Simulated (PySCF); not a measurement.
Gas-phase reaction: (CH3)3N + CH3CN ⇌ 2 CH2NH + 3 CH2

Computed with PySCF and rigid-rotor harmonic-oscillator thermochemistry at 1 bar. † marks an energy on the PBE0/def2-TZVP geometry and frequencies; other levels use their own. MP2 freezes the core. Open shells (unrestricted): CH2 (multiplicity 3); the rest are closed-shell singlets. CH2NH: computed as isolated molecules; such fragments, hydroxides, amides, oligomers or adducts are transient or little studied in the gas. MP2 isn't extrapolated to the basis-set limit.

ωB97M-V/def2-TZVP† gives ΔH°(298 K) = 1313 kJ.

Problem. What do MP2/def2-TZVPP†, MP2/def2-SVP†, PBE/def2-SVP give?

Solution. MP2/def2-TZVPP†: 1327 kJ; MP2/def2-SVP†: 1307 kJ; PBE/def2-SVP: 1340 kJ. For scale, ΔH°(298 K) is 1313 kJ at this level, 1340 kJ at ωB97X-V/def2-TZVP†, and runs from 875 to 1839 kJ over the 19 levels computed.
